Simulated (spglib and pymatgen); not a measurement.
This cell was written in a non-standard basis with a shifted origin.

```yaml
crystal:
  lattice:
    - [-17.11164, 7.69153, 0.04622]
    - [9.67463, -8.97552, -1.35152]
    - [-5.29802, 3.44084, 4.33050]
  atoms:
    - { symbol: Ag, position: [0.19394, 0.50170, 0.88251] }
    - { symbol: Bi, position: [0.69394, 0.50170, 0.88251] }
    - { symbol: Cl, position: [0.44348, 0.00078, 0.88251] }
    - { symbol: Cl, position: [0.44348, 0.00078, 0.38159] }
    - { symbol: Cl, position: [0.44348, 0.50170, 0.38343] }
    - { symbol: Cl, position: [0.94440, 0.00262, 0.88251] }
    - { symbol: Cl, position: [0.94440, 0.00262, 0.38343] }
    - { symbol: Cl, position: [0.94440, 0.50170, 0.38159] }
    - { symbol: K, position: [0.44394, 0.50170, 0.88251] }
    - { symbol: K, position: [0.94394, 0.50170, 0.88251] }
```

Task: What is the symmetry of this crystal? Give space group, standard cell and sites.

Result: Cubic, point group m-3m, Pearson symbol cF40; the primitive cell holds 10 atoms. Sites, in one of the equivalent choices of origin:

Space group Fm-3m (No. 225); a = 10.832 Å, b = 10.832 Å, c = 10.832 Å, α = 90.00°, β = 90.00°, γ = 90.00°

```json
[
 {"atom": "K", "site": "8c", "symmetry": "-43m", "x": "0.2500", "y": "0.2500", "z": "0.2500"},
 {"atom": "Ag", "site": "4b", "symmetry": "m-3m", "x": "0.5000", "y": "0.5000", "z": "0.5000"},
 {"atom": "Bi", "site": "4a", "symmetry": "m-3m", "x": "0.0000", "y": "0.0000", "z": "0.0000"},
 {"atom": "Cl", "site": "24e", "symmetry": "4m.m", "x": "0.0000", "y": "0.0000", "z": "0.2505"}
]
```

Coordinates from mp-1110920 of the Materials Project (computed, not measured). Worked out with spglib and pymatgen to 0.01 Å.
